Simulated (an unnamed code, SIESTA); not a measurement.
# One structure in several programs: YMg₆Si (P1, 8 atoms in the cell)

Self-consistent single point.

```
YMg6Si
1.0
    4.95038     0.00000     0.00000
    0.00000     3.27715     5.58258
    0.00000    -3.27715     5.58258
Y Mg Si
1 6 1
Direct
  0.99904   0.82821   0.82370
  0.00307   0.33323   0.84198
  0.99675   0.82642   0.32549
  0.99901   0.32323   0.32549
  0.48222   0.17251   0.66090
  0.50921   0.66217   0.16922
  0.50764   0.16882   0.18245
  0.50306   0.68540   0.67075
```

Shared settings, as the unnamed code writes them: kpoints.mp_grid.grid = 6 5 5; scf.occupations.method = fermi_dirac; scf.occupations.width = 0.1 eV. Potentials and cutoffs stand in the table.

```tsv
code	model	pressure (GPa)	largest force (eV/Å)	cutoff
SIESTA	LDA PW92, numerical atomic orbitals DZP, PseudoDojo LDA standard norm-conserving potentials (rewritten from UPF to PSML)	-1.32	0.619	grid 400 Ry
unnamed code	LDA (PW92), PAW files made with PBE	-2.37	0.442	default
```

Size of the force on each atom (eV/Å): Sizes of forces hide their directions.

```tsv
code	Y1	Mg2	Mg3	Mg4	Mg5	Mg6	Mg7	Si8
SIESTA	0.412	0.443	0.373	0.619	0.589	0.343	0.520	0.078
unnamed code	0.397	0.315	0.267	0.442	0.441	0.287	0.309	0.054
```

The spread over the programs that give each value: pressure within 1.05 GPa; largest force within 0.177 eV/Å.

SIESTA uses small atom-centred bases, whose incompleteness enters pressures, forces and empty levels differently from a plane-wave cutoff. The unnamed code's pressure is given at a fixed set of plane waves, as the other plane-wave codes print theirs.

On the base mesh (3 3 3) the same programs gave: the unnamed code pressure -2.27 GPa; SIESTA pressure -1.25 GPa.

The starting cell comes from a database of computed structures (which also holds hypothetical and non-ambient phases and stackings), without a prior relaxation at this level. Its atoms were displaced at random from the sites of space group no. 38.

Left out of this page: CP2K (unsound by tests on forces, stress, charge or solver warnings).

Keys are those of the unnamed code.
